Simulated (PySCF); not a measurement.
Gas-phase reaction: 2 GeH₄ + 2 NH₂ → Ge₂H₆ + 2 NH₃

Method: PySCF energies plus ideal-gas RRHO corrections (1 bar). † marks an energy on the PBE0/def2-TZVP geometry and frequencies; other levels use their own. MP2 and CCSD(T) freeze the core. Open shells (unrestricted): NH₂ (multiplicity 2); the rest are closed-shell singlets. Ge: all electrons, no relativistic terms. MP2 isn't extrapolated to the basis-set limit; its ΔH°(298 K) is -463.6 kJ in def2-SVP and -501.9 kJ in def2-TZVPP. CCSD(T) isn't extrapolated to the basis-set limit; its ΔH°(298 K) is -427.2 kJ in def2-SVP and -460.0 kJ in def2-TZVPP. The harmonic model lacks anharmonicity and excited electronic states, which grow with temperature; levels with a mode under 35 cm⁻¹ are left out. Internal rotation in Ge₂H₆ is treated as a harmonic vibration of one conformer, which makes the entropy rough.

| level | ΔE electronic, kJ | ΔH°(298 K), kJ | ΔS°(298 K), J/K | ΔG°(1800 K), kJ |
|---|---|---|---|---|
| BLYP/def2-TZVP† | -482 | -441 | -139 | -193 |
| CCSD(T)/def2-SVP† | -469 | -427 | -139 | -180 |
| M06-2X/def2-TZVP† | -520 | -478 | -139 | -230 |
| MP2/def2-SVP† | -505 | -464 | -139 | -216 |
| MP2/def2-TZVPP† | -544 | -502 | -139 | -254 |
| PBE/def2-SVP | -512 | -471 | -139 | -224 |
| PBE/def2-TZVP† | -519 | -478 | -139 | -230 |
| PBE0/def2-SVP† | -499 | -457 | -139 | -209 |
| LDA/def2-TZVP† | -617 | -575 | -139 | -327 |
ΔH° is lowest at LDA/def2-TZVP† and highest at CCSD(T)/def2-SVP†. No reference value is set beside these.
